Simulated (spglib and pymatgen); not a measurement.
```cif
data_Li2Mn2O4
_chemical_formula_sum 'Li2 Mn2 O4'
_space_group_name_H-M_alt 'Pmmn :1'
_space_group_IT_number 59
_space_group_name_Hall 'P 2 2ab -1ab'
_cell_length_a 2.80678
_cell_length_b 4.60305
_cell_length_c 5.70179
_cell_angle_alpha 90.000
_cell_angle_beta 90.000
_cell_angle_gamma 90.000
loop_
_space_group_symop_operation_xyz
  'x, y, z'
  '-x, -y, z'
  'x+1/2, -y+1/2, -z'
  '-x+1/2, y+1/2, -z'
  '-x+1/2, -y+1/2, -z'
  'x+1/2, y+1/2, -z'
  '-x, y, z'
  'x, -y, z'
loop_
_atom_site_label
_atom_site_type_symbol
_atom_site_symmetry_multiplicity
_atom_site_Wyckoff_symbol
_atom_site_fract_x
_atom_site_fract_y
_atom_site_fract_z
_atom_site_occupancy
Li1 Li 2 a 0.00000 0.00000 0.61938 1
Mn1 Mn 2 a 0.00000 0.00000 0.13721 1
O1 O 2 b 0.50000 0.00000 0.36214 1
O2 O 2 b 0.00000 0.50000 0.09934 1
```

Problem. List the strongest reflections for Cu Kα radiation (λ = 1.54184 Å).

Solution. Simulated powder pattern, Cu Kα, λ = 1.54184 Å (kinematic, ideal powder, no thermal factors, no anomalous dispersion; the 30 strongest lines at most, above 1 %, up to 2θ = 90°):

```csv
2θ (°),d (Å),I/Imax (%),hkl
15.54,5.702,100,(001)
24.86,3.582,91,(011)
35.65,2.518,25,(101)
37.09,2.424,14,(012)
37.53,2.396,13,(110)
39.14,2.302,64,(020)
40.85,2.209,23,(111)
42.35,2.134,14,(021)
45.34,2.000,77,(102)
47.86,1.901,5.0,(003)
53.97,1.699,14,(121)
58.66,1.574,4.0,(103)
61.41,1.510,53,(122)
62.36,1.489,18,(113)
62.71,1.482,5.5,(031)
63.48,1.465,4.1,(023)
65.48,1.425,9.5,(004)
66.64,1.403,10,(200)
68.90,1.363,2.8,(201)
72.08,1.310,3.7,(131)
72.31,1.307,6.8,(211)
72.80,1.299,3.8,(123)
77.99,1.225,4.2,(114)
78.81,1.214,4.0,(212)
79.01,1.212,10,(024)
80.09,1.198,11,(220)
82.21,1.173,3.2,(221)
84.12,1.151,4.8,(040)
88.29,1.107,4.1,(015)
89.13,1.099,5.8,(133)
```

The structure is the DFT-relaxed one (GGA, GGA+U or r2SCAN) of Materials Project entry mp-18767. By spglib and pymatgen, symprec 0.01 Å.
